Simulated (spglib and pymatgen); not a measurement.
```cif
data_Co4Er12Si12
_chemical_formula_sum 'Er12 Co4 Si12'
_space_group_name_H-M_alt 'C2/m'
_space_group_IT_number 12
_space_group_name_Hall '-C 2y'
_cell_length_a 10.33411
_cell_length_b 4.11868
_cell_length_c 13.29501
_cell_angle_alpha 90.000
_cell_angle_beta 111.117
_cell_angle_gamma 90.000
loop_
_atom_site_label
_atom_site_type_symbol
_atom_site_symmetry_multiplicity
_atom_site_Wyckoff_symbol
_atom_site_fract_x
_atom_site_fract_y
_atom_site_fract_z
_atom_site_occupancy
Er1 Er 4 i 0.24702 0.50000 0.22851 1
Er2 Er 4 i 0.40024 0.00000 0.08072 1
Er3 Er 4 i 0.02529 0.50000 0.37986 1
Co1 Co 4 i 0.24799 0.00000 0.41954 1
Si1 Si 4 i 0.05361 0.00000 0.24226 1
Si2 Si 4 i 0.13984 0.00000 0.54426 1
Si3 Si 4 i 0.11652 0.00000 0.07646 1
```

Do the factor-group analysis of the Γ-point phonons.

Point group 2/m, 14 atoms in the primitive cell, 42 modes. Γ = 14Ag + 7Bg + 7Au + 14Bu. Acoustic: Au + 2Bu. IR active: 6Au + 12Bu. Raman active: 14Ag + 7Bg. Silent: none. (Labels as in phonopy's character tables, standard setting.)

The structure is the DFT-relaxed one (GGA, GGA+U or r2SCAN) of Materials Project entry mp-568196. Analysis: spglib and pymatgen, 0.01 Å.
